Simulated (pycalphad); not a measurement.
Computed with pycalphad from the COST 507 light-alloy database (1999), at 1 atm. The database dates from 1999; later assessments differ in places, in temperatures and in the compounds included. Phase fractions are per mole of atoms. Diffusion is slow at the low end, where real alloys seldom reach equilibrium.

Problem. Give the equilibrium state of Al-2.03Zn (at.%) at 647 °C.

Solution. FCC_A1, fraction 0.713, with 1.4 Zn at.%; LIQUID, fraction 0.287, with 3.5 Zn at.%.

Problem. Give the equilibrium state of Al-2.03Zn (at.%) at 107 °C.

Solution. FCC_A1, fraction 1.000, with 2.0 Zn at.%; HCP_ZN, fraction 0.000, with 99.87 Zn at.%.

FCC_A1 is fcc; HCP_ZN is hcp (Zn).
